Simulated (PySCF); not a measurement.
Gas-phase reaction: H2CSiH2 + SiH4 → CH3 + Si2H5

Energies from PySCF, thermal terms from the rigid-rotor harmonic-oscillator model, ideal gas at 1 bar. † marks an energy on the PBE0/def2-TZVP geometry and frequencies; other levels use their own. MP2 and CCSD(T) freeze the core. Open shells (unrestricted): CH3 (multiplicity 2), Si2H5 (multiplicity 2); the rest are closed-shell singlets. H2CSiH2, Si2H5: computed as isolated molecules; such fragments, hydroxides, amides, oligomers or adducts are transient or little studied in the gas. MP2 isn't extrapolated to the basis-set limit; its ΔH°(298 K) is 143.0 kJ in def2-SVP and 155.3 kJ in def2-TZVPP. CCSD(T) isn't extrapolated to the basis-set limit; its ΔH°(298 K) is 140.9 kJ in def2-SVP and 146.4 kJ in def2-TZVPP. The harmonic model lacks anharmonicity and excited electronic states, which grow with temperature; levels with a mode under 35 cm⁻¹ are left out. Internal rotation in Si2H5 is treated as a harmonic vibration of one conformer, which makes the entropy rough.

ΔH° and ΔS° at 298 K: CCSD(T)/def2-SVP† 141 kJ, 37 J/K; MP2/def2-TZVPP† 155 kJ, 37 J/K; PBE/def2-SVP 136 kJ, 38 J/K.

**Question.** With the heat capacities included, give log10 K (1 bar) at 600, 800, 1200, 1600, 2000 K from CCSD(T)/def2-SVP†, MP2/def2-TZVPP†, PBE/def2-SVP.

**Answer.** 
```
T (K)  CCSD(T)/def2-SVP†  MP2/def2-TZVPP†  PBE/def2-SVP
-----  -----------------  ---------------  ------------
600                -10.2            -11.5          -9.7
800                 -7.1             -8.0          -6.7
1200                -3.9             -4.5          -3.7
1600                -2.3             -2.8          -2.1
2000                -1.4             -1.8          -1.2
```
